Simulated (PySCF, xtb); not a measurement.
Sn(OH)3(SiH3) (H₆O₃SiSn), SMILES [OH][Sn]([OH])([OH])[SiH3]. The values are those of a single conformer.

Harmonic wavenumbers (cm⁻¹) from GFN2-xTB in xtb at its own minimum, in rising order: 24, 52, 53, 129, 130, 145, 190, 195, 263, 284, 423, 444, 444, 460, 461, 722, 722, 728, 751, 756, 758, 2263, 2283, 2283, 3663, 3665, 3670.

Problem. What does PySCF with PBE-D3(BJ)/def2-SVP give at its own minimum? (Estimate from the structure and the level; the computed values follow.)

Solution. 56, 69, 69, 119, 120, 164, 198, 199, 289, 313, 471, 471, 576, 588, 588, 803, 835, 838, 838, 895, 895, 2169, 2195, 2195, 3689, 3689, 3689. Paired by order, the mean absolute difference is 61 cm⁻¹ and the zero-point energies are 37.1 and 38.6 kcal/mol.
